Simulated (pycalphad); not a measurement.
Source of the numbers: pycalphad with the COST 507 light-alloy database (1999); pressure 1 atm. These are 1990s assessments: newer ones move some temperatures and phases. Diffusion is slow at the low end, where real alloys seldom reach equilibrium.

Task: How does the equilibrium phase assembly of Al-27.38Cu-0.1897Li (wt.%) change on cooling from 1100 K to 400 K?

Result: 
```tsv
T (K)	phases above	phases below
847.1	liquid	fcc + liquid
817.5	fcc + liquid	ALCU_THETA + fcc + liquid
812.7	ALCU_THETA + fcc + liquid	ALCU_THETA + fcc
727.1	ALCU_THETA + fcc	ALCULI_TB + ALCU_THETA + fcc
```
Changes were sought between steps of 25 K, so a narrower field can be missed.

Database names, with the compositions (at.%) that they take in these runs: ALCU_THETA: Al 67 Cu 32; ALCULI_TB: Al 60 Cu 32 Li 8.
